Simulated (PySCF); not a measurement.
Gas-phase reaction: CuCl + HCl ⇌ CuH + Cl2

Computed with PySCF (xtb for GFN2) and rigid-rotor harmonic-oscillator thermochemistry at 1 bar. † marks an energy on the PBE0/def2-TZVP geometry and frequencies; other levels use their own. CCSD(T) freezes the core. 6-31G* has spherical d functions here. All species are closed-shell singlets. B3LYP is the form with VWN-RPA correlation. Cu: all electrons, no relativistic terms. CCSD(T) isn't extrapolated to the basis-set limit. Warning, large T1 diagnostic: CuCl, CuH (CCSD(T)/def2-TZVPP†).

```tsv
level	ΔH°(298 K), kJ
B3LYP/6-31G*	315
BLYP/def2-TZVP†	248
CCSD(T)/def2-TZVPP†	[?]
GFN2-xTB	[?]
PBE0/def2-QZVP†	[?]
PBE0/def2-SVP†	[?]
PBE0/def2-TZVP	284
r2SCAN/def2-TZVP†	282
LDA/def2-TZVP†	252
ωB97X-V/def2-TZVP†	295
```

Question: Complete the blanks.

Answer: 
- CCSD(T)/def2-TZVPP†, ΔH°(298 K), kJ: 299
- GFN2-xTB, ΔH°(298 K), kJ: 51
- PBE0/def2-QZVP†, ΔH°(298 K), kJ: 290
- PBE0/def2-SVP†, ΔH°(298 K), kJ: 310
